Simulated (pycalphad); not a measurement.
All values are pycalphad results on the COST 507 light-alloy database (1999) (1 atm), not direct measurements. The database dates from 1999; later assessments differ in places, in temperatures and in the compounds included. Kinetics are ignored, which matters at the lower temperatures.

**Question.** How does the equilibrium phase assembly of Cu-1.9Ni (at.%) change on cooling from 1950 K to 525 K?

**Answer.** 
```csv
T (K),phases above,phases below
1369.4,LIQUID,FCC_A1 + LIQUID
1365.3,FCC_A1 + LIQUID,FCC_A1
```
Changes were sought between steps of 75 K, so a narrower field can be missed.

FCC_A1 is fcc.
